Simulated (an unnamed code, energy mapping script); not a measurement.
**FeCl: J from the energies of magnetic orders**

How strongly do the moments of FeCl couple under PBE+U (4.5 eV)? The plan is to run several orders and fit a Heisenberg model.

Calculated with the unnamed code; PBE with U = 4.5 eV on Fe d, ortho-atomic projectors; plane waves, U on orthogonalised atomic orbitals unless named otherwise, collinear spin, no spin–orbit coupling.

### Step 1. The structure

It takes space group F-43m (No. 216, cubic). The conventional cell has a = 5.646 Å, b = 5.646 Å, c = 5.646 Å, α = 90.00°, β = 90.00°, γ = 90.00°. Fe has 4 Cl at 2.44 Å nearest. Nearest to Cl lie 4 Fe at 2.44 Å. invented: CuI (F-43m) with Cl for I, Fe for Cu. Farther neighbours and most contacts between anions are not listed.

This cell was built for the study (invented: CuI (F-43m) with Cl for I, Fe for Cu), not taken from an experiment; the compound need not form in this structure.

The cell was relaxed beforehand in the unnamed code under PBE with U = 3.6 eV on Fe d, ortho-atomic projectors, from parallel moments.

The U corrects the self-interaction that lets semilocal functionals spread d and f electrons too far. Its value here is typed, not computed.

### Step 2. Which atoms carry moments

One run in the crystal's own cell, under PBE with U = 4.27 eV on Fe d, ortho-atomic projectors, shows which elements keep a moment. Transition or f elements with 0.3 μB or more enter the spin model; moments induced on other atoms do not.

input.yaml

```yaml
crystal:
  lattice:
    - [0.0, 2.823238347, 2.823238347]
    - [2.823238347, 0.0, 2.823238347]
    - [2.823238347, 2.823238347, 0.0]
  atoms:
    - { symbol: Fe, position: [0.25, 0.25, 0.25], spin: 4.0 }
    - { symbol: Cl, position: [0.0, 0.0, 0.0] }
magnetization:
  spin_polarized: true
kpoints:
  mp_grid: { grid: [8, 8, 8] }
hamiltonian:
  xc: pbe
  hubbard:
    sites: [{ species: Fe, l: d, u_eff: 4.27 }]
    projectors: ortho-atomic
scf:
  occupations: { method: fermi_dirac, width: 0.05 }
output:
  eigenvalues: true
```

The run is started by

```sh
$ dft run input.yaml --threads 4 --pin off --max-ram 8192MiB --backend cpu --events-out ev --progress --plain --runs-dir out
```

Numbers of over 12 decimals in the logs are rounded to 6 here.

The program printed:

```text
Engine: dft, aarch64-unknown-linux-gnu
Pseudopotentials: kind: paw
Pseudopotential: Fe, paw, valence charge 16, recommended cutoff 420 eV (normal), Fe.paw
Pseudopotential: Cl, paw, valence charge 7, recommended cutoff 420 eV (normal), Cl.paw
Functional definition: PBE
  parameter kappa = 0.804
  parameter beta = 0.066725
  exchange = pbe_x(kappa = kappa, mu = beta*pi^2/3)
  correlation = pbe_c(beta = beta)
Crystal: 2 atoms, lattice volume = 45.006 Å³
Basis set: ecut = 420 eV, 893 PW (Γ)
Bands: 18, of which v1, the nominal top of the filled ones, is band 12 counted from 1 (11 counted from 0)
Symmetry: 24 space group operations
Space group: F-43m (ITA 216), of the structure as read, at distance tolerance 3.6e-5 Å
Magnetic group: BNS 216.74 (UNI 1576), of the structure as read, at distance tolerance 3.6e-5 Å
k-points: 29 of 512 (time reversal used)
Non-local potential: Fe, projectors of the file, l = 0: 3, l = 1: 2, l = 2: 3, l = 3: 1
Non-local potential: Cl, projectors of the file, l = 0: 2, l = 1: 2, l = 2: 2
PAW form: soft (Blöchl's): semilocal exchange-correlation on the pseudo side does not see the compensation charge
PAW one-centre angular grid: Fe, 590 points (default); XC on 64 Gauss nodes
PAW one-centre angular grid: Cl, 110 points (default); XC on 64 Gauss nodes
Initial density: superposition of atomic densities (chi_scale 0.1, normalization cell, long waves kept (reshape's long-wave potential 0.00 eV rms))
Starting moments: Σ|m| = 4 μB on 1 of 2 sites
Initial wavefunctions: pseudopotential atomic-orbital guess
Functional: x = pbe(κ = 0.804, μ = 0.219515), c = pbe(β = 0.066725)
SCF iter   1: F=—  HF=-5560.751534 eV  |F-HF|=—  |Δ(HF+E_count)|=         —  Δρ=1.78e-1 (↑4.84e-2 ↓1.78e-1)  dr2=2.35e1  dr2_m=1.88e0  M=3.000 μB ∫|m|=3.000 μB  β_m=0.30  ethr=3.10e-3  ⟨swp⟩=5.5  Hψ=4954  notcnv=0
preconditioner: auto → Kerker (q_TF=auto, 2.439 Å⁻¹)  [metal: Δε(μ)=0.013 eV  Ē_g=11.752 eV  σ=0.050 eV  W_gap=0.06  n_scr=14 (ndim 8)  ℏωp=21.4 eV  f_vac=0.023  D(μ)=4.88/eV (n_scr^D=58)]
spin=Collinear: Kerker preconditioning applied to the charge; magnetization (m = ρ↑ − ρ↓) channel mixes plain (no charge-response kernel on spin).
SCF iter   2: F=—  HF=-5557.393036 eV  |F-HF|=—  |Δ(HF+E_count)|=    3.36e0  Δρ=6.33e-2 (↑2.77e-2 ↓6.33e-2)  dr2=2.63e0  dr2_m=5.15e-1  M=3.044 μB ∫|m|=3.055 μB  β_m=0.30  ethr=3.10e-3  ⟨swp⟩=3.1  Hψ=2784  notcnv=0  defer=58
SCF iter   3: F=—  HF=-5557.519795 eV  |F-HF|=—  |Δ(HF+E_count)|=   1.27e-1  Δρ=4.65e-2 (↑2.95e-2 ↓4.65e-2)  dr2=7.66e-1  dr2_m=4.00e-1  M=3.060 μB ∫|m|=3.083 μB  β_m=0.30  ethr=3.10e-3  ⟨swp⟩=2.4  Hψ=1938  notcnv=0  defer=52
[...]
SCF iter  15: F=—  HF=-5558.805769 eV  |F-HF|=—  |Δ(HF+E_count)|=   5.61e-6  Δρ=2.67e-5 (↑2.67e-5 ↓2.27e-5)  dr2=2.00e-6  dr2_m=1.57e-8  M=3.001 μB ∫|m|=3.017 μB  β_m=0.92  ethr=2.00e-8  ⟨swp⟩=2.0  Hψ=1181  notcnv=0  defer=64
SCF iter  16: F=—  HF=-5558.805772 eV  |F-HF|=—  |Δ(HF+E_count)|=   3.07e-6  Δρ=1.52e-5 (↑1.52e-5 ↓8.69e-6)  dr2=3.30e-7  dr2_m=8.04e-9  M=3.001 μB ∫|m|=3.017 μB  β_m=0.96  ethr=8.71e-9  ⟨swp⟩=2.1  Hψ=1322  notcnv=0  defer=64
SCF iter  17: F=-5558.805773 eV  HF=-5558.805773 eV  |F-HF|=4.31e-9  |Δ(HF+E_count)|=   2.28e-7  Δρ=4.24e-6 (↑4.24e-6 ↓4.14e-6)  dr2=1.75e-8  dr2_m=5.30e-10  M=3.001 μB ∫|m|=3.017 μB  ethr=4.35e-10  ⟨swp⟩=8.2  Hψ=4379  notcnv=0
SCF 1 converged in 17 iterations: F = -5558.805773 eV  dr2 = 1.75e-8
[...]
Symmetry: 4 space group operations
k-points: 78 of 512 (time reversal used)
[...]
Starting moments: Σ|m| = 4 μB on 1 of 2 sites; this step starts from the density that it was given
[...]
SCF 2 converged in 4 iterations: F = -5558.805773 eV  dr2 = 1.65e-9
an SCF along what the orbitals of the run's state read of its open shells (or to have them read: on a GPU, or by another smearing), with 20 of the crystal's symmetry operations given up (78 k-points in place of 29), reached no lower state that the run goes on to. This is no proof of a minimum
SCF converged after 17 iterations
Magnetization: 3.0008 μB (13.0004 up, 9.9996 down)
Absolute magnetization: 3.0159 μB (∫|ρ↑−ρ↓|, with the PAW one-centre terms)
Spin contamination: 0.0083 ħ² per cell (⟨S²⟩ above its minimum at these occupations)
Per-site moments (μB) at R_I (Å): [(2.698313, 1.008561), (0.015532, 1.008561)]
Free energy (F): -5558.805773 eV
Harris-Foulkes:  -5558.805773 eV  (|F-HF|=4.31e-9)
Internal energy: -5558.805550 eV  (E = F + TS)
E sigma→0 (E₀):  -5558.805661 eV
Entropy (-TS):   -0.000223 eV (-0.111 meV/atom)
Fermi energy:    6.692461 eV
--- Per-component energies (eV) ---
  E_band       = -397.868928
  E_kinetic    = 510.084000
  E_local      = -3551.578516  (includes V_loc(G=0)·N_el)
  E_nonlocal   = 264.549819
  E_hartree    = 1486.807563
  E_xc         = -220.737098
  E_vxc        = -268.006267  (∫ρ·V_xc dr)
  E_hubbard    = 0.479158  (on-site DFT+U / exact-exchange correction)
  E_vhub       = -13.910561  (the Hubbard potential's part of the band-sum identity)
  E_paw        = -2036.282332  (= ΣΔE_a)
  E_vpaw       = -312.632473  (= ΣTr[D̂ρ^β])
  E_aug_tail   = 0.000895  (compensation charges beyond the density's cutoff)
  E_ewald      = -2012.129039
  E_smearing   = -0.000223  (= −TS)
  E_closure    = 0.000000  (closes the sum)
  Σ components = -5558.805773   (vs F -5558.805773, Δ=0.00e0)
--- Band table (eV; the first three rows and the last of 58) ---
  k-point 0 ↑: bands = [... 8 lower, 4.5693, 4.5693, 5.7099, 5.7099, 5.7099, 6.7614, 13.1781, 13.1781, ... 2 higher]
  k-point 1 ↑: bands = [... 8 lower, 4.5255, 4.5255, 5.3073, 5.6597, 5.6597, 7.3368, 12.8200, 13.3479, ... 2 higher]
  k-point 2 ↑: bands = [... 8 lower, 4.4511, 4.4511, 4.6502, 5.5146, 5.5146, 8.3628, 12.3019, 13.6145, ... 2 higher]
  k-point 28 ↓: bands = [... 8 lower, 6.3067, 6.3559, 9.3927, 11.1739, 11.4646, 12.5501, 13.2258, 14.0421, ... 2 higher]
Occupation matrices written to <dir>
```

The job ended after 7.3 s (4 threads of Arm Neoverse V1, shared host; peak memory 0.63 GiB).

Reading the cycles: dr2 is the Hartree energy of the density residual (eV), the measure of convergence; HF is the Harris–Foulkes estimate of the energy, which meets the free energy F at convergence.

Spin moment in the sphere by atom:

```tsv
atom	spin moment in the sphere (μB)
Fe1	2.70
Cl2	0.02
```

The run ends ferromagnetic; Fe carries the moments.

### Step 3. Seed run in the crystal's own cell

A corrected shell can settle in several orbital fillings. One parallel run, with an occupation width a fifth wider than the orders use, therefore is to supply the occupation matrices. All orders start from them.

input.yaml, the sections that differ from step 2:

```yaml
kpoints:
  mp_grid: { grid: [7, 7, 7] }
hamiltonian:
  xc: pbe
  hubbard:
    sites: [{ species: Fe, l: d, u_eff: 4.5 }]
    projectors: ortho-atomic
scf:
  occupations: { method: fermi_dirac, width: 0.06 }
# crystal, magnetization, output: as in step 2
```

The program printed:

```text
[...]
Crystal: 2 atoms, lattice volume = 45.006 Å³
Basis set: ecut = 420 eV, 893 PW (Γ)
Bands: 18, of which v1, the nominal top of the filled ones, is band 12 counted from 1 (11 counted from 0)
Symmetry: 24 space group operations
[...]
k-points: 20 of 343 (time reversal used)
[...]
Starting moments: Σ|m| = 4 μB on 1 of 2 sites
[...]
SCF iter   1: F=—  HF=-5560.557351 eV  |F-HF|=—  |Δ(HF+E_count)|=         —  Δρ=1.76e-1 (↑4.83e-2 ↓1.76e-1)  dr2=2.30e1  dr2_m=1.82e0  M=3.000 μB ∫|m|=3.000 μB  β_m=0.30  ethr=3.10e-3  ⟨swp⟩=5.4  Hψ=3357  notcnv=0
[...]
SCF iter  16: F=-5558.780264 eV  HF=-5558.780264 eV  |F-HF|=8.29e-9  |Δ(HF+E_count)|=   5.55e-7  Δρ=6.10e-6 (↑6.10e-6 ↓5.84e-6)  dr2=3.59e-8  dr2_m=1.09e-9  M=3.001 μB ∫|m|=3.018 μB  ethr=4.35e-10  ⟨swp⟩=5.8  Hψ=3035  notcnv=0
SCF 1 converged in 16 iterations: F = -5558.780264 eV  dr2 = 3.59e-8
[...]
Symmetry: 4 space group operations
k-points: 52 of 343 (time reversal used)
[...]
SCF 2 converged in 4 iterations: F = -5558.780264 eV  dr2 = 1.76e-9
[...]
SCF converged after 16 iterations
Magnetization: 3.0010 μB (13.0005 up, 9.9995 down)
Absolute magnetization: 3.0165 μB (∫|ρ↑−ρ↓|, with the PAW one-centre terms)
[...]
Per-site moments (μB) at R_I (Å): [(2.699439, 1.008561), (0.014252, 1.008561)]
Free energy (F): -5558.780264 eV
[...]
Internal energy: -5558.779920 eV  (E = F + TS)
E sigma→0 (E₀):  -5558.780092 eV
Entropy (-TS):   -0.000343 eV (-0.172 meV/atom)
Fermi energy:    6.670251 eV
[...]
--- Band table (eV; the first three rows and the last of 40) ---
  k-point 0 ↑: bands = [... 8 lower, 4.4766, 4.4766, 5.6577, 5.6577, 5.6577, 6.7647, 13.1806, 13.1806, ... 2 higher]
  k-point 1 ↑: bands = [... 8 lower, 4.4230, 4.4230, 5.1590, 5.5896, 5.5896, 7.4762, 12.7381, 13.3937, ... 2 higher]
  k-point 2 ↑: bands = [... 8 lower, 4.3483, 4.3483, 4.3913, 5.4011, 5.4011, 8.6439, 12.2294, 13.6476, ... 2 higher]
  k-point 19 ↓: bands = [... 8 lower, 6.2075, 6.2589, 9.5298, 11.3101, 11.5668, 12.3570, 13.0970, 14.0951, ... 2 higher]
Occupation matrices written to <dir>
```

Elapsed: 5.1 s, on 4 threads; peak memory 0.51 GiB.

Numbers from this step:

```yaml
final_state: ferromagnetic
electrons_in_the_corrected_shells: 6.964 e
largest_moment: 2.699 μB
```

### Step 4. Order 1: parallel, cell A of 4 atoms

Each cell gets its own parallel run on the same mesh, so that most of the mesh error cancels in the differences.

input.yaml

```yaml
crystal:
  lattice:
    - [0.0, -2.823238347, -2.823238347]
    - [0.0, 2.823238347, -2.823238347]
    - [5.646476694, 0.0, 0.0]
  atoms:
    - { symbol: Fe, position: [0.0, 0.5, 0.75], spin: 4.0 }
    - { symbol: Fe, position: [0.5, 0.0, 0.25], spin: 4.0 }
    - { symbol: Cl, position: [0.5, 0.5, 0.5] }
    - { symbol: Cl, position: [0.0, 0.0, 0.0] }
magnetization:
  spin_polarized: true
kpoints:
  mp_grid: { grid: [6, 6, 4] }
hamiltonian:
  xc: pbe
  hubbard:
    sites:
      - { species: Fe, l: d, u_eff: 4.5 }
      - { site: 0, l: d, u_eff: 4.5, starting_ns: [{ spin: up, occupation_matrix: fe1_major }, { spin: down, occupation_matrix: fe1_minor }] }
      - { site: 1, l: d, u_eff: 4.5, starting_ns: [{ spin: up, occupation_matrix: fe1_major }, { spin: down, occupation_matrix: fe1_minor }] }
    projectors: ortho-atomic
    occupation_matrices:
      fe1_major:
        matrix:
          - [0.986, 0.0, 0.0, 0.0, 0.0]
          - [0.0, 0.987, 0.0, 0.0, 0.0]
          - [0.0, 0.0, 0.987, 0.0, 0.0]
          - [0.0, 0.0, 0.0, 0.986, 0.0]
          - [0.0, 0.0, 0.0, 0.0, 0.987]
      fe1_minor:
        matrix:
          - [0.969, 0.0, 0.0, 0.0, 0.0]
          - [0.0, 0.032, 0.0, 0.0, 0.0]
          - [0.0, 0.0, 0.032, 0.0, 0.0]
          - [0.0, 0.0, 0.0, 0.969, 0.0]
          - [0.0, 0.0, 0.0, 0.0, 0.032]
scf:
  occupations: { method: fermi_dirac, width: 0.05 }
output:
  eigenvalues: true
  write_density: true
  write_potential: true
  elf: true
  volumetric_format: npy
```

The program printed:

```text
[...]
Crystal: 4 atoms, lattice volume = 90.012 Å³
Basis set: ecut = 420 eV, 1787 PW (Γ)
Bands: 33, of which v1, the nominal top of the filled ones, is band 23 counted from 1 (22 counted from 0)
Symmetry: 16 space group operations
[...]
k-points: 30 of 144 (time reversal used)
[...]
Starting moments: Σ|m| = 8 μB on 2 of 4 sites
[...]
SCF iter   1: F=—  HF=-11126.026205 eV  |F-HF|=—  |Δ(HF+E_count)|=         —  Δρ=1.72e-1 (↑4.83e-2 ↓1.72e-1)  dr2=4.05e1  dr2_m=3.63e0  M=6.000 μB ∫|m|=6.006 μB  β_m=0.30  ethr=3.10e-3  ⟨swp⟩=6.7  Hψ=8257  notcnv=0  defer=1
[...]
spin=Collinear: Resta preconditioning applied to the charge; magnetization (m = ρ↑ − ρ↓) channel mixes plain (no charge-response kernel on spin).
SCF iter   2: F=—  HF=-11118.058670 eV  |F-HF|=—  |Δ(HF+E_count)|=    7.97e0  Δρ=7.72e-2 (↑3.00e-2 ↓7.72e-2)  dr2=4.98e0  dr2_m=1.74e0  M=6.000 μB ∫|m|=6.026 μB  β_m=0.30  ethr=3.10e-3  ⟨swp⟩=3.2  Hψ=4885  notcnv=0  defer=191
[...]
SCF iter  13: F=-11117.560591 eV  HF=-11117.560591 eV  |F-HF|=5.67e-8  |Δ(HF+E_count)|=   1.15e-8  Δρ=8.64e-6 (↑8.64e-6 ↓4.02e-6)  dr2=9.38e-8  dr2_m=5.86e-9  M=6.001 μB ∫|m|=6.035 μB  ethr=2.17e-10  ⟨swp⟩=1.4  Hψ=4748  notcnv=0
SCF 1 converged in 13 iterations: F = -11117.560591 eV  dr2 = 9.38e-8
[...]
SCF converged after 13 iterations
Magnetization: 6.0009 μB (26.0005 up, 19.9995 down)
Absolute magnetization: 6.0325 μB (∫|ρ↑−ρ↓|, with the PAW one-centre terms)
[...]
Per-site moments (μB) at R_I (Å): [(2.699158, 1.008561), (2.699158, 1.008561), (0.014205, 1.008561), (0.014205, 1.008561)]
Free energy (F): -11117.560591 eV
[...]
Internal energy: -11117.560293 eV  (E = F + TS)
E sigma→0 (E₀):  -11117.560442 eV
Entropy (-TS):   -0.000298 eV (-0.075 meV/atom)
Fermi energy:    6.632358 eV
[...]
--- Specified on-site occupations, and those of the state reported ---
  electrons in the specified blocks: 13.9340 specified, 13.9288 found
  site 0 (l=d) ↓: largest change of an orbital's occupation 0.0004; electrons 2.0340 specified, 2.0329 found; spectral distance 0.0007
[...]
site 1 (l=d) ↑: largest change of an orbital's occupation 0.0004; electrons 4.9330 specified, 4.9315 found; spectral distance 0.0007
[...]
--- Band table (eV; the first three rows and the last of 60) ---
  k-point 0 ↑: bands = [... 19 lower, 4.4772, 4.4773, 4.7140, 4.7421, 5.6581, 5.6581, 5.6581, 6.7651, ... 6 higher]
  k-point 1 ↑: bands = [... 19 lower, 4.4210, 4.5152, 4.7024, 4.8692, 5.4135, 5.4455, 5.4455, 7.5218, ... 6 higher]
  k-point 2 ↑: bands = [... 19 lower, 4.6080, 4.9380, 4.9380, 4.9380, 4.9380, 5.1570, 5.1570, 8.8350, ... 6 higher]
  k-point 29 ↓: bands = [... 19 lower, 6.2753, 9.4624, 9.4624, 11.2814, 11.2814, 11.5803, 11.5803, 12.5542, ... 6 higher]
Occupation matrices written to <dir>
```

Wall time 8.1 s (4 threads); peak memory 0.45 GiB; 29 s of CPU time.

Spin moment in the sphere by atom:

```tsv
atom	spin moment in the sphere (μB)
Fe1	2.70
Fe2	2.70
Cl3	0.01
Cl4	0.01
```

The run ends ferromagnetic.

Spin density in the ac plane of the conventional cell at fractional y = 0.000, with atoms of Cl within 0.2 Å of it.

Ten even steps from '_' (-2.05 × 1e-3 e/Å³) to '@' (9.53 × 1e-3 e/Å³), each cell a mean:
```
**++::==**####******####++----**
==--::--**@@%%##**%%@@%%++::::--
::::::::++%%@@##**%%@@##--::::::
==++==..__++##**++****::__--++==
**##%%==..::==----==--..::**%%##
**%%@@%%++::::::--::::--**@@@@##
**##%%##++::--++++==::==**%%%%**
++**##**==::==****++----++******
****####++----****++::==**####**
**%%@@%%++::::--==--::--**@@%%##
**%%@@##--::::::::::::::++%%@@##
++****::__--++====++==..__++##**
--==--..::**%%****##%%==..::==--
--::::--**@@@@##**%%@@%%++::::::
++==::==**%%%%****##%%##++::--++
**++----++******++**##**==::==**
```
Columns run along a (5.6 Å), rows up along c (5.6 Å), edges of the conventional cell, whose origin can differ from the input's. Atoms in or near the plane, at fractional coordinates: Cl at (0.50, 0.50), Cl at (0.00, 0.00).

ELF in the ac plane of the conventional cell at fractional y = 0.000, with atoms of Cl within 0.2 Å of it. It is the smooth field of the valence electrons, not physical close to the nuclei.

Ten even steps from '_' (0.01) to '@' (0.84), each cell a mean:
```
**@@@@##--____________..++@@@@##
@@@@%%++..____________..--##@@@@
@@%%++::....__________....==##@@
++==::........----::........--++
..........::++####**--::........
______..::++%%@@@@@@##--..______
______..==%%@@@@%%@@@@**::______
______..++@@@@**==%%@@##--______
______..++@@@@##**@@@@##::______
______..--##@@@@@@@@%%++..______
______....==##@@@@%%++::....____
--::........--++++==::........--
##**--....................::++##
@@@@##--..____________..::++%%@@
%%@@@@**::____________..==%%@@@@
==%%@@##--____________..++@@@@**
```
Columns run along a (5.6 Å), rows up along c (5.6 Å), edges of the conventional cell, whose origin can differ from the input's. Atoms in or near the plane, at fractional coordinates: Cl at (0.50, 0.50), Cl at (0.00, 0.00).

(Continued in part 2 of 2.)

[Logs and program files are shortened in this print: banners, set-up blocks, solver, clock and traceback lines can be left out without a mark of their own.]

[Logs are printed without paths, hosts, clocks, repeated set-up lines and the standing remarks that a program may print on its own settings, such as how far it seeks lower states.]

[Hosts, paths, dates, database ids (printed as entryN), source tags and the programs' standing remarks are cut or masked in the printed files.]

[Where a cell is said to come from a database of computed structures, the database is the Materials Project.]
